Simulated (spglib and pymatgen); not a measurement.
Space group P-3 (No. 147); a = b = 5.517 Å, c = 5.624 Å, α = β = 90.00°, γ = 120.00°

| atom | site | symmetry | x | y | z |
|---|---|---|---|---|---|
| Zr | 1a | -3.. | 0.0000 | 0.0000 | 0.0000 |
| H | 2d | 3.. | 0.6667 | 0.3333 | 0.4586 |
| P | 2d | 3.. | 0.3333 | 0.6667 | 0.2917 |
| O | 6g | 1 | 0.1967 | 0.3599 | 0.2132 |

In the conventional cell, repeated periodically, the Zr atom at (0.0000, 0.0000, 0.0000) of the first cell is removed; no atom relaxes.

### Question
Give the symmetry of the changed crystal and its independent sites.

### Answer
Trigonal, point group -3 (order 6, from 6), Pearson symbol hP10. Sites in one of the equivalent settings:

Space group P-3 (No. 147); a = 5.517 Å, b = 5.517 Å, c = 5.624 Å, α = 90.00°, β = 90.00°, γ = 120.00°

```tsv
atom	site	symmetry	x	y	z
H	2d	3..	0.6667	0.3333	0.4586
P	2d	3..	0.3333	0.6667	0.2917
O	6g	1	0.1967	0.3599	0.2132
```

Coordinates from mp-643013 of the Materials Project (computed, not measured). Analysis: spglib and pymatgen, 0.01 Å.
